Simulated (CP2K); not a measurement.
Input and output of a self-consistent single point for TiO₂ (P1, 6 atoms in the cell) (CP2K).

Level of theory: PBEsol, GPW, SZV-MOLOPT-SR-GTH basis, GTH-PBE potentials (GTH_POTENTIALS) in CP2K.

```xyz
6
Lattice="5.5015 0.0000 0.0000 2.9008 4.6746 0.0000 -4.2011 -2.3373 2.6747" Properties=species:S:1:pos:R:3 pbc="T T T"
Ti    -0.0851    -0.0325     0.0395
Ti     2.8028    -0.0452     1.4149
O      4.4582     0.8989     1.2727
O      1.8266     1.0955     0.0950
O      6.6046     3.6842    -0.0588
O      1.0472    -0.9264     1.2486
```

Reference input (self-consistent single point, DFT PBEsol, GPW, DZVP-MOLOPT-SR-GTH basis, GTH-PBE potentials (GTH_POTENTIALS)): CUTOFF = 600 Ry; REL_CUTOFF = 60 Ry; SMEAR/METHOD = FERMI_DIRAC; ELECTRONIC_TEMPERATURE = 580.23 K; KPOINTS/SCHEME = MACDONALD 4 4 5 0.125 0.125 0; XC_FUNCTIONAL = PBE:PBESOL; Ti/BASIS_SET = DZVP-MOLOPT-SR-GTH; Ti/POTENTIAL = GTH-PBE-q12; O/BASIS_SET = DZVP-MOLOPT-SR-GTH; O/POTENTIAL = GTH-PBE-q6; METHOD = GPW; EPS_DEFAULT = 1e-11. This run's input differs from it in these lines:

```diff
@@ -80,3 +80,3 @@
     &KIND Ti
-      BASIS_SET DZVP-MOLOPT-SR-GTH
+      BASIS_SET SZV-MOLOPT-SR-GTH
       POTENTIAL GTH-PBE-q12
@@ -84,3 +84,3 @@
     &KIND O
-      BASIS_SET DZVP-MOLOPT-SR-GTH
+      BASIS_SET SZV-MOLOPT-SR-GTH
       POTENTIAL GTH-PBE-q6
```

Log, with long lists cut:

```
 SCF WAVEFUNCTION OPTIMIZATION

  Step     Update method      Time    Convergence         Total energy    Change
     1 NoMix/Diag. 0.20E+00      -     1.96410563      -180.6301396604 -1.81E+02
     2 Broy./Diag. 0.20E+00      -     0.17446231      -177.8012556627  2.83E+00
     3 Broy./Diag. 0.20E+00      -     0.27461881      -179.3122275882 -1.51E+00
     4 Broy./Diag. 0.20E+00      -     0.06712627      -179.4781225669 -1.66E-01
     5 Broy./Diag. 0.20E+00      -     0.04583500      -179.8185493573 -3.40E-01
     6 Broy./Diag. 0.20E+00      -     0.01038375      -180.2199588136 -4.01E-01
   [... 9 lines left out ...]
    16 Broy./Diag. 0.20E+00      -     0.00000050      -180.3262172389 -2.55E-06
    17 Broy./Diag. 0.20E+00      -     0.00000023      -180.3262190590 -1.82E-06
    18 Broy./Diag. 0.20E+00      -     0.00000017      -180.3262209511 -1.89E-06
    19 Broy./Diag. 0.20E+00      -     0.00000002      -180.3262215416 -5.90E-07
  *** SCF run converged in    19 steps ***

  Overlap energy of the core charge distribution:               0.00000000000112
  Self energy of the core charge distribution:               -379.90298629198736
  Core Hamiltonian energy:                                    103.50885928947487
  Hartree energy:                                             124.69883279979426
  Exchange-correlation energy:                                -28.63092733796129
  Electronic entropic energy:                                  -0.00000000091950
  Fermi energy:                                                 0.27857511393803

  Total energy:                                              -180.32622154159787
  Total energy (extrapolated to T->0):                       -180.32622154113812

   [... lines left out ...]

 STRESS| Analytical stress tensor [bar]
 STRESS|                        x                   y                   z
 STRESS|      x        1.30958946744E+04   1.23500363464E+04  -4.11777523372E+04
 STRESS|      y        1.23500363464E+04   4.42478310442E+04   5.75146834999E+04
 STRESS|      z       -4.11777523372E+04   5.75146834999E+04   1.68934928433E+04
 STRESS| 1/3 Trace                                             2.47457395206E+04
```

The run converged in 19 iterations. Against the reference run the free energy rises by 833 meV/atom, the pressure goes from 0.87 to 2.47 GPa, the largest force goes from 1.456 to 1.784 eV/Å and the gap on the mesh goes from 1.937 to 1.458 eV.

The starting cell comes from a database of computed structures (which also holds hypothetical and non-ambient phases and stackings), without a prior relaxation at this level. Its atoms were displaced at random from the sites of space group no. 141. Values carry the incompleteness of an atom-centred basis. The potentials were made for another functional than the one used. Forces in this geometry exceed 1 eV/Å.

Cost on one core of a shared machine: roughly 50 s.
